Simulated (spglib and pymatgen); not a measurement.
**Pr₃W(ClO₂)₃ in P6₃/m**

Space group P6₃/m (No. 176); a = b = 9.430 Å, c = 5.446 Å, α = β = 90.00°, γ = 120.00°

```csv
atom,site,symmetry,x,y,z
Pr,6h,m..,0.4045,0.3141,0.2500
W,2c,-6..,0.3333,0.6667,0.2500
Cl,6h,m..,0.0481,0.2405,0.2500
O,12i,1,0.1602,0.6360,0.0187
```

List all atoms of the conventional cell.

26 atoms, in fractional coordinates:

```tsv
atom	x	y	z
Pr	0.0904	0.4045	0.7500
Pr	0.3141	0.9096	0.7500
Pr	0.4045	0.3141	0.2500
Pr	0.5955	0.6859	0.7500
Pr	0.6859	0.0904	0.2500
Pr	0.9096	0.5955	0.2500
W	0.3333	0.6667	0.2500
W	0.6667	0.3333	0.7500
Cl	0.0481	0.2405	0.2500
Cl	0.1924	0.9519	0.2500
Cl	0.2405	0.1924	0.7500
Cl	0.7595	0.8076	0.2500
Cl	0.8076	0.0481	0.7500
Cl	0.9519	0.7595	0.7500
O	0.1602	0.6360	0.0187
O	0.1602	0.6360	0.4813
O	0.3640	0.5242	0.0187
O	0.3640	0.5242	0.4813
O	0.4758	0.8398	0.0187
O	0.4758	0.8398	0.4813
O	0.5242	0.1602	0.5187
O	0.5242	0.1602	0.9813
O	0.6360	0.4758	0.5187
O	0.6360	0.4758	0.9813
O	0.8398	0.3640	0.5187
O	0.8398	0.3640	0.9813
```

The structure is the DFT-relaxed one (GGA, GGA+U or r2SCAN) of Materials Project entry mp-555930. Worked out with spglib and pymatgen to 0.01 Å.
